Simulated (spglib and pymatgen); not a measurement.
```yaml
crystal:
  lattice:
    - [-1.89075, 1.89075, 5.43496]
    - [1.89075, -1.89075, 5.43496]
    - [1.89075, 1.89075, -5.43496]
  atoms:
    - { symbol: Eu, position: [0.00000, 0.00000, 0.00000] }
    - { symbol: Co, position: [0.75000, 0.25000, 0.50000] }
    - { symbol: Co, position: [0.25000, 0.75000, 0.50000] }
    - { symbol: P, position: [0.64790, 0.64790, 0.00000] }
    - { symbol: P, position: [0.35210, 0.35210, 0.00000] }
```

**Question.** Write the same structure as an XYZ file.

**Answer.** 
```xyz
5
Lattice="-1.8908 1.8908 5.4350 1.8908 -1.8908 5.4350 1.8908 1.8908 -5.4350" Properties=species:S:1:pos:R:3 pbc="T T T"
Eu     0.0000     0.0000     0.0000
Co     0.0000     1.8908     2.7175
Co     1.8908     0.0000     2.7175
P      0.0000     0.0000     7.0426
P      0.0000     0.0000     3.8273
```

The structure is the DFT-relaxed one (GGA, GGA+U or r2SCAN) of Materials Project entry mp-20038. (spglib and pymatgen; tolerance 0.01 Å.)
